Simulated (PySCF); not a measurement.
Gas-phase reaction: 2 GeF2 + 2 O → Ge2O2 + 4 F

Method: PySCF energies plus ideal-gas RRHO corrections (1 bar). † marks an energy on the PBE0/def2-TZVP geometry and frequencies; other levels use their own. MP2 and CCSD(T) freeze the core. Open shells (unrestricted): O (multiplicity 3), F (multiplicity 2); the rest are closed-shell singlets. Spin-orbit splitting is ignored; it lowers the true energy and changes the entropy of O, F. B3LYP is the form with VWN-RPA correlation. Ge: all electrons, no relativistic terms. Ge2O2: computed as isolated molecules; such fragments, hydroxides, amides, oligomers or adducts are transient or little studied in the gas. MP2 isn't extrapolated to the basis-set limit. CCSD(T) isn't extrapolated to the basis-set limit.

```
level                ΔH°(298 K), kJ
-------------------  --------------
B3LYP/def2-TZVP†                616
CCSD(T)/def2-SVP†               [?]
CCSD(T)/def2-TZVPP†             [?]
MP2/def2-TZVPP†                 [?]
PBE0/def2-SVP†                  584
PBE0/def2-TZVP                  587
LDA/def2-TZVP†                  683
ωB97X-V/def2-TZVP†              [?]
```

**Question.** What belongs in the gaps?

**Answer.** 
- CCSD(T)/def2-SVP†, ΔH°(298 K), kJ: 574
- CCSD(T)/def2-TZVPP†, ΔH°(298 K), kJ: 582
- MP2/def2-TZVPP†, ΔH°(298 K), kJ: 606
- ωB97X-V/def2-TZVP†, ΔH°(298 K), kJ: 603
